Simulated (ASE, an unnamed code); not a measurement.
A thermal frame of Li2O (antifluorite type), cell Li64O32, begun in the crystal structure [in the CHGNet run: it stayed crystalline; mean temperature 306 K (target 300 K); density 1.92 g/cm³, volume +5 % from the start crystal's; mean pressure 0.9 GPa against a target of 0], from MD with the machine-learned potential CHGNet 0.3.0 in ASE at 300 K. The numbers are results of r2SCAN (plane waves, PAW; the unnamed code), not measurements.

```
Property                                           Value
-----------------  -------------------------------------
plane-wave cutoff                                 500 eV
k-points                                          Γ only
Fermi-Dirac width                               0.026 eV
spin               not polarised; no spin-orbit coupling
```

A check of the k-sampling: on the last frame of the same run a denser mesh moved the PBE forces by 0.002 eV/Å rms, the static pressure by -0.03 GPa and the free energy by -2 meV/atom. CHGNet's forces on these frames are only 0.75 times the DFT ones, so the atoms are displaced more than DFT's own dynamics would at this temperature.

```
CELL_PARAMETERS angstrom
      9.38331     0.00000     0.00000
      0.00000     9.38331     0.00000
      0.00000     0.00000     9.38331
ATOMIC_POSITIONS crystal
  Li 0.17650 0.33866 0.36511
  Li 0.17548 0.10086 0.36023
  O  0.04025 0.97560 0.98858
  Li 0.16429 0.10190 0.10948
  Li 0.17435 0.34153 0.10850
  O  0.04188 0.22007 0.24413
  Li 0.42036 0.36619 0.11707
  Li 0.41877 0.10867 0.12560
  O  0.30676 0.96213 0.23818
  Li 0.41386 0.10836 0.37387
  Li 0.41465 0.34731 0.37980
  O  0.28045 0.22598 0.98496
  Li 0.15568 0.34265 0.86177
  Li 0.15423 0.10034 0.87223
  O  0.04690 0.97460 0.49627
  Li 0.16212 0.09142 0.62009
  Li 0.17939 0.35277 0.59042
  O  0.03468 0.22693 0.74829
  Li 0.42567 0.34458 0.63313
  Li 0.40417 0.09035 0.63036
  O  0.29572 0.96459 0.76218
  Li 0.42290 0.10054 0.88451
  Li 0.38698 0.34831 0.84003
  O  0.30099 0.21700 0.48744
  Li 0.18229 0.85164 0.35488
  Li 0.16938 0.60999 0.39308
  O  0.04608 0.47409 0.99679
  Li 0.17007 0.59454 0.11964
  Li 0.17057 0.82487 0.10811
  O  0.06004 0.72585 0.25040
  Li 0.41962 0.86696 0.12499
  Li 0.42949 0.59845 0.13339
  O  0.29237 0.47292 0.24771
  Li 0.39781 0.59713 0.35200
  Li 0.42001 0.85229 0.38797
  O  0.28109 0.71601 0.99793
  Li 0.17280 0.85584 0.87014
  Li 0.16497 0.60049 0.88178
  O  0.03247 0.48526 0.49129
  Li 0.17163 0.59336 0.61664
  Li 0.16603 0.85353 0.61149
  O  0.04965 0.71115 0.73974
  Li 0.42258 0.83321 0.64429
  Li 0.42372 0.59188 0.62015
  O  0.29071 0.47733 0.73938
  Li 0.41672 0.59077 0.87203
  Li 0.41630 0.83602 0.89065
  O  0.30840 0.73017 0.50181
  Li 0.65554 0.34432 0.35839
  Li 0.66010 0.09060 0.36705
  O  0.55112 0.97469 0.99471
  Li 0.67829 0.10591 0.12196
  Li 0.68247 0.36269 0.10709
  O  0.52629 0.23090 0.24944
  Li 0.93444 0.34375 0.12799
  Li 0.92777 0.10013 0.11490
  O  0.79836 0.96772 0.24279
  Li 0.91927 0.10186 0.35483
  Li 0.89435 0.35754 0.36019
  O  0.78951 0.23641 0.99483
  Li 0.67416 0.37398 0.85987
  Li 0.67467 0.09560 0.87461
  O  0.53476 0.97705 0.50472
  Li 0.66743 0.09967 0.63393
  Li 0.65458 0.36068 0.64502
  O  0.53991 0.23745 0.75048
  Li 0.91711 0.36483 0.62689
  Li 0.91184 0.12018 0.60235
  O  0.80712 0.98465 0.74176
  Li 0.91914 0.10958 0.85398
  Li 0.92173 0.36058 0.86762
  O  0.77757 0.21184 0.46973
  Li 0.66946 0.84171 0.36878
  Li 0.65764 0.59150 0.37918
  O  0.54614 0.47971 0.98925
  Li 0.67647 0.61126 0.11592
  Li 0.67380 0.85074 0.12139
  O  0.55316 0.72621 0.24112
  Li 0.90281 0.85088 0.09152
  Li 0.93159 0.61021 0.14068
  O  0.79027 0.49363 0.24602
  Li 0.90968 0.60625 0.38217
  Li 0.92337 0.85663 0.36874
  O  0.79588 0.73880 0.97963
  Li 0.66236 0.84800 0.85694
  Li 0.67515 0.59803 0.87920
  O  0.54055 0.46983 0.51096
  Li 0.65591 0.59625 0.61965
  Li 0.67370 0.85584 0.62156
  O  0.55204 0.71814 0.74812
  Li 0.90714 0.85470 0.62873
  Li 0.91235 0.59417 0.63357
  O  0.80284 0.47655 0.73827
  Li 0.91991 0.61232 0.87428
  Li 0.92094 0.84685 0.85846
  O  0.78559 0.72083 0.51274
```

Question: Give the forces on all atoms (eV/Å), the static pressure (no kinetic part), the Kohn-Sham gap at the supercell's Γ point.

Answer: 
| atom | Fx Fy Fz |
|---|---|
| Li1 | -0.678 0.541 -0.692 |
| Li2 | -0.309 -0.486 0.256 |
| O3 | 0.007 0.007 0.061 |
| Li4 | 0.248 -0.643 0.102 |
| Li5 | -0.104 0.528 0.267 |
| O6 | 0.550 0.096 -0.341 |
| Li7 | 0.205 -0.612 -0.117 |
| Li8 | 0.028 -0.035 0.048 |
| O9 | -0.921 1.380 0.563 |
| Li10 | 0.605 -0.664 -0.035 |
| Li11 | 0.313 0.169 -0.149 |
| O12 | 0.333 -0.075 0.235 |
| Li13 | 0.062 0.451 -0.046 |
| Li14 | 0.566 -0.169 -0.222 |
| O15 | 0.038 0.341 -0.337 |
| Li16 | -0.146 0.239 0.039 |
| Li17 | -0.414 0.011 0.936 |
| O18 | 0.382 0.228 -0.837 |
| Li19 | -0.157 0.138 -1.212 |
| Li20 | 0.597 -0.148 -0.271 |
| O21 | -0.055 0.646 -0.640 |
| Li22 | -0.203 -0.089 -0.345 |
| Li23 | 0.925 -0.542 1.620 |
| O24 | -1.196 0.599 0.729 |
| Li25 | -0.282 -0.015 0.227 |
| Li26 | -0.624 -0.152 -0.911 |
| O27 | -0.186 -0.036 0.185 |
| Li28 | 0.189 -0.345 0.545 |
| Li29 | -0.400 1.013 0.670 |
| O30 | -0.706 -0.195 -0.132 |
| Li31 | 0.614 -0.803 0.016 |
| Li32 | -0.120 0.480 -0.906 |
| O33 | 0.159 -0.200 -0.152 |
| Li34 | 0.759 0.604 1.118 |
| Li35 | 0.327 0.100 -0.169 |
| O36 | 1.114 0.005 -0.311 |
| Li37 | -0.250 -0.428 -0.161 |
| Li38 | 0.005 -0.120 -0.766 |
| O39 | 0.794 -0.885 0.288 |
| Li40 | -0.279 0.514 0.874 |
| Li41 | 0.151 -0.632 0.253 |
| O42 | -0.522 0.896 0.551 |
| Li43 | -0.174 0.468 -0.474 |
| Li44 | -0.362 0.287 -0.114 |
| O45 | -0.103 -0.428 -0.371 |
| Li46 | 0.086 0.140 0.016 |
| Li47 | 0.042 0.303 -0.381 |
| O48 | -0.838 -0.744 -0.372 |
| Li49 | -0.017 -0.176 0.649 |
| Li50 | -0.034 0.050 0.397 |
| O51 | -0.269 0.145 0.085 |
| Li52 | -0.299 -0.030 -0.111 |
| Li53 | -0.432 0.072 0.061 |
| O54 | 0.599 -0.142 -0.533 |
| Li55 | -0.395 0.550 -0.689 |
| Li56 | -0.363 -0.294 -0.222 |
| O57 | -0.255 0.237 -0.313 |
| Li58 | -0.289 -0.144 0.434 |
| Li59 | 0.545 -0.110 0.674 |
| O60 | 0.609 -0.379 0.103 |
| Li61 | -0.541 -1.156 0.911 |
| Li62 | -0.062 0.513 0.227 |
| O63 | 0.503 -0.188 0.044 |
| Li64 | -0.360 0.301 -0.894 |
| Li65 | 0.436 -0.323 -1.396 |
| O66 | 0.063 -0.726 0.175 |
| Li67 | 0.370 -0.351 -0.573 |
| Li68 | 0.094 -0.619 0.042 |
| O69 | -1.145 -0.170 0.001 |
| Li70 | -0.289 -0.331 0.443 |
| Li71 | -0.245 -0.149 0.405 |
| O72 | 0.897 0.763 0.748 |
| Li73 | 0.051 -0.025 0.199 |
| Li74 | 0.115 0.305 -0.179 |
| O75 | 0.213 0.323 0.518 |
| Li76 | -0.075 -0.074 0.355 |
| Li77 | -0.427 0.255 -0.225 |
| O78 | -0.476 -0.295 0.168 |
| Li79 | 0.843 0.754 0.838 |
| Li80 | -0.134 -0.455 -0.298 |
| O81 | 0.089 -0.748 -0.138 |
| Li82 | 0.154 0.054 0.156 |
| Li83 | 0.286 -0.113 -0.037 |
| O84 | -0.211 -0.920 0.396 |
| Li85 | 0.310 0.056 0.601 |
| Li86 | -0.274 0.713 -0.582 |
| O87 | -0.077 -0.085 -0.717 |
| Li88 | 0.738 0.546 0.230 |
| Li89 | -0.390 -0.306 -0.385 |
| O90 | -0.528 0.059 0.376 |
| Li91 | 0.718 -0.253 -0.739 |
| Li92 | 0.398 0.875 -0.679 |
| O93 | -1.039 -0.275 1.136 |
| Li94 | 0.255 -0.411 -0.046 |
| Li95 | 0.166 0.539 0.044 |
| O96 | 0.103 0.400 -0.794 |
- static pressure (no kinetic part): -3.82 GPa
- Kohn-Sham gap at the supercell's Γ point: 5.31 eV
